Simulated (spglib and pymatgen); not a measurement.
**K₂NaVF₆ in Fm-3m**

```cif
data_F24K8Na4V4
_chemical_formula_sum 'K8 Na4 V4 F24'
_space_group_name_H-M_alt 'Fm-3m'
_space_group_IT_number 225
_space_group_name_Hall '-F 4 2 3'
_cell_length_a 8.47598
_cell_length_b 8.47598
_cell_length_c 8.47598
_cell_angle_alpha 90.000
_cell_angle_beta 90.000
_cell_angle_gamma 90.000
loop_
_atom_site_label
_atom_site_type_symbol
_atom_site_symmetry_multiplicity
_atom_site_Wyckoff_symbol
_atom_site_fract_x
_atom_site_fract_y
_atom_site_fract_z
_atom_site_occupancy
K1 K 8 c 0.25000 0.25000 0.25000 1
Na1 Na 4 b 0.50000 0.50000 0.50000 1
V1 V 4 a 0.00000 0.00000 0.00000 1
F1 F 24 e 0.00000 0.00000 0.23305 1
```

Do the factor-group analysis of the Γ-point phonons.

Point group m-3m, 10 atoms in the primitive cell, 30 modes. Γ = A1g + Eg + T1g + 2T2g + 5T1u + T2u. Acoustic: T1u. IR active: 4T1u. Raman active: A1g + Eg + 2T2g. Silent: T1g + T2u. (Labels as in phonopy's character tables, standard setting.)

Coordinates from mp-1080537 of the Materials Project (computed, not measured). Worked out with spglib and pymatgen to 0.01 Å.
